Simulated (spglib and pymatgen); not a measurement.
Space group Pnma (No. 62); a = 5.9435 Å, b = 5.1097 Å, c = 8.4149 Å, α = 90.00°, β = 90.00°, γ = 90.00°

```csv
atom,site,symmetry,x,y,z
Eu,4c,.m.,0.2561,0.2500,0.0839
C,4c,.m.,0.0864,0.7500,0.2411
O,8d,1,0.0867,0.5309,0.3183
O,4c,.m.,0.0972,0.7500,0.0878
```

All C atoms are moved by 0.15 Å along [100], the rest is kept.

Q: What space group results, and how do the sites split?

A: Orthorhombic, point group mm2 (order 4, from 8), Pearson symbol oP20. Geometry alone; nothing is said of energy. Sites in one of the equivalent settings:

Space group Pmc2₁ (No. 26); a = 5.1097 Å, b = 8.4149 Å, c = 5.9435 Å, α = β = γ = 90.00°

```
atom  site  symmetry       x       y       z
----  ----  --------  ------  ------  ------
Eu      2b       m..  0.5000  0.1661  0.2439
Eu      2a       m..  0.0000  0.6661  0.2561
C       2b       m..  0.5000  0.5089  0.0611
C       2a       m..  0.0000  0.0089  0.3884
O       4c         1  0.2191  0.0683  0.9133
O       4c         1  0.2809  0.4317  0.0867
O       2a       m..  0.0000  0.1622  0.4028
O       2b       m..  0.5000  0.6622  0.0972
```

The structure is the DFT-relaxed one (GGA, GGA+U or r2SCAN) of Materials Project entry mp-554518. Worked out with spglib and pymatgen to 0.01 Å.
